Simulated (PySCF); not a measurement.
Gas-phase reaction: GeCl2 + Cl2 → GeCl4

Method: PySCF energies (xtb for GFN2) plus ideal-gas RRHO corrections (1 bar). † marks an energy on the PBE0/def2-TZVP geometry and frequencies; other levels use their own. 6-31G* has spherical d functions here. All species are closed-shell singlets. Ge: all electrons, no relativistic terms. The harmonic model lacks anharmonicity and excited electronic states, which grow with temperature; levels with a mode under 35 cm⁻¹ are left out.

```json
[
 {"level": "BLYP/def2-TZVP†", "ΔE electronic, kJ": "-265", "ΔH°(298 K), kJ": "-260", "ΔS°(298 K), J/K": "-169", "ΔG°(1800 K), kJ": "25"},
 {"level": "GFN2-xTB", "ΔE electronic, kJ": "-197", "ΔH°(298 K), kJ": "-193", "ΔS°(298 K), J/K": "-157", "ΔG°(1800 K), kJ": "69"},
 {"level": "HF/6-31G*", "ΔE electronic, kJ": "-361", "ΔH°(298 K), kJ": "-356", "ΔS°(298 K), J/K": "-173", "ΔG°(1800 K), kJ": "-63"},
 {"level": "PBE0/def2-QZVP†", "ΔE electronic, kJ": "-335", "ΔH°(298 K), kJ": "-330", "ΔS°(298 K), J/K": "-169", "ΔG°(1800 K), kJ": "-45"},
 {"level": "PBE0/def2-SVP†", "ΔE electronic, kJ": "-364", "ΔH°(298 K), kJ": "-359", "ΔS°(298 K), J/K": "-169", "ΔG°(1800 K), kJ": "-73"},
 {"level": "LDA/def2-TZVP†", "ΔE electronic, kJ": "-346", "ΔH°(298 K), kJ": "-341", "ΔS°(298 K), J/K": "-169", "ΔG°(1800 K), kJ": "-56"}
]
```
ΔH° is lowest at PBE0/def2-SVP† and highest at GFN2-xTB. No reference value is set beside these.
